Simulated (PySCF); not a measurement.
C2H3BF2O, SMILES [C@H]1(F)B(F)OC1.

The structure is a stationary point at B3LYP-D3(BJ)/def2-SVP. The structure was generated by enumeration; whether it is a known compound was not checked.

Level of theory: TDA-CAM-B3LYP/def2-SVPD in PySCF 2.14.0.

Vertical excitations. Gas-phase values at a fixed geometry.

| state | energy (eV) | λ (nm) | f | main pairs |
|---|---|---|---|---|
| S1 | 7.03 | 176 | 0.011 | HOMO→LUMO 87 % |
| S2 | 7.82 | 159 | 0.001 | HOMO−1→LUMO 55 %, HOMO−2→LUMO 34 % |
| S3 | 8.37 | 148 | 0.028 | HOMO→LUMO+1 83 % |
| S4 | 8.51 | 146 | 0.020 | HOMO−2→LUMO 50 %, HOMO−1→LUMO 30 % |
| S5 | 8.94 | 139 | 0.008 | HOMO−1→LUMO+1 31 %, HOMO−2→LUMO+1 25 %, HOMO→LUMO+3 24 % |
| S6 | 9.07 | 137 | 0.023 | HOMO→LUMO+3 41 %, HOMO−2→LUMO+1 28 %, HOMO−2→LUMO 6 % |
| S7 | 9.15 | 135 | 0.015 | HOMO−1→LUMO+1 44 %, HOMO−2→LUMO+1 16 %, HOMO−1→LUMO 8 %, HOMO→LUMO+2 7 % |
| S8 | 9.25 | 134 | 0.040 | HOMO→LUMO+2 78 % |
| S9 | 9.62 | 129 | 0.012 | HOMO→LUMO+4 35 %, HOMO−2→LUMO+3 23 %, HOMO−3→LUMO 9 %, HOMO−2→LUMO+4 8 % |
| S10 | 9.65 | 128 | 0.008 | HOMO−1→LUMO+3 39 %, HOMO→LUMO+4 21 %, HOMO−3→LUMO 9 %, HOMO−2→LUMO+3 7 % |
| T1 | 6.20 | 200 | 0 | HOMO→LUMO 85 % |
| T2 | 7.07 | 175 | 0 | HOMO−2→LUMO 42 %, HOMO−1→LUMO 36 % |
| T3 | 7.44 | 167 | 0 | HOMO−1→LUMO 47 %, HOMO−2→LUMO 39 % |
| T4 | 8.13 | 152 | 0 | HOMO→LUMO+1 81 % |
Triplets are in the Tamm–Dancoff approximation.
